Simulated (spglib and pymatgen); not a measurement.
## NaEu(MoO4)2: a form to analyse

Space group C2 (No. 5); a = 7.541 Å, b = 11.501 Å, c = 5.288 Å, α = γ = 90.00°, β = 134.36°

```tsv
atom	site	symmetry	x	y	z
Na	2a	2	0.0000	0.3758	0.0000
Eu	2b	2	0.5000	0.1234	0.5000
Mo	2a	2	0.0000	0.8762	0.0000
Mo	2b	2	0.5000	0.6246	0.5000
O	4c	1	0.3583	0.2866	0.6187
O	4c	1	0.3474	0.7088	0.1055
O	4c	1	0.2378	0.0410	0.5771
O	4c	1	0.2377	0.9635	0.0862
```

Which lines does a powder of this crystal give with Cu Kα radiation (λ = 1.54184 Å)?

Simulated powder pattern, Cu Kα, λ = 1.54184 Å (kinematic, ideal powder, no thermal factors, no anomalous dispersion; the 30 strongest lines at most, above 1 %, up to 2θ = 90°):

```csv
2θ (°),I/Imax (%),hkl
15.41,25,(020)
18.17,19,(110)
18.47,19,(-1 1 1)
23.53,8.7,(001)
23.60,8.8,(-2 0 1)
28.25,100,(021)
28.31,98,(-2 2 1)
28.57,6.8,(130)
31.10,24,(040)
33.23,19,(200)
33.90,17,(-2 0 2)
36.82,5.8,(220)
39.37,7.6,(041)
39.41,6.4,(-2 4 1)
46.16,31,(240)
46.67,31,(-2 4 2)
48.13,14,(002)
48.28,13,(-4 0 2)
53.60,15,(061)
53.64,16,(-2 6 1)
56.33,11,(221)
56.43,16,(-4 2 1)
57.22,15,(-2 2 3)
57.32,11,(-4 2 3)
58.42,11,(042)
58.55,11,(-4 4 2)
74.53,8.0,(261)
74.85,6.5,(280)
75.23,6.5,(-2 8 2)
75.38,7.5,(-4 6 3)
```

The structure is the DFT-relaxed one (GGA, GGA+U or r2SCAN) of Materials Project entry mp-1221078. Worked out with spglib and pymatgen to 0.01 Å.
